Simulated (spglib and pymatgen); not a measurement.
Pr(FeSi)$_{2}$ in I4/mmm

Space group I4/mmm (No. 139); a = b = 4.0177 Å, c = 9.8024 Å, α = β = γ = 90.00°

```tsv
atom	site	symmetry	x	y	z
Pr	2a	4/mmm	0.0000	0.0000	0.0000
Fe	4d	-4m2	0.0000	0.5000	0.2500
Si	4e	4mm	0.0000	0.0000	0.3546
```

**Question.** Decompose the zone-centre vibrations into irreducible representations and say which are IR or Raman active.

**Answer.** Point group 4/mmm, 5 atoms in the primitive cell, 15 modes. Γ = A1g + B1g + 2Eg + 3A2u + 3Eu. Acoustic: A2u + Eu. IR active: 2A2u + 2Eu. Raman active: A1g + B1g + 2Eg. Silent: none. (Labels as in phonopy's character tables, standard setting.)

Coordinates from mp-5627 of the Materials Project (computed, not measured). Worked out with spglib and pymatgen to 0.01 Å.
